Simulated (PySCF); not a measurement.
Zn(Me)(SiH3) (CH6SiZn), SMILES [CH3][Zn][SiH3]. Heavy atoms are numbered as in [Zn:1]([CH3:2])[SiH3:6]. Hydrogens are named by the atom that carries them.

The structure is a stationary point at B3LYP-D3(BJ)/def2-SVP.

These are ωB97X/def2-TZVPD (PySCF) values and carry that method's errors.

Mulliken values depend strongly on the basis, most of all with diffuse functions as here. ESP charges are fitted to the potential on shells at 1.4 to 2.0 van der Waals radii. Atomic charges (e), one atom of each kind:

| atom | IAO | ESP fit | Mulliken | meta-Löwdin |
|---|---|---|---|---|
| Zn1 | 1.10 | 0.61 | 0.27 | 0.99 |
| C2 (CH3) | -1.01 | -0.84 | -0.66 | -0.87 |
| H on C2 | 0.14 | 0.17 | 0.15 | 0.11 |
| Si6 (SiH3) | -0.16 | -0.32 | 0.32 | -0.19 |
| H on Si6 | -0.11 | 0.01 | -0.12 | -0.09 |
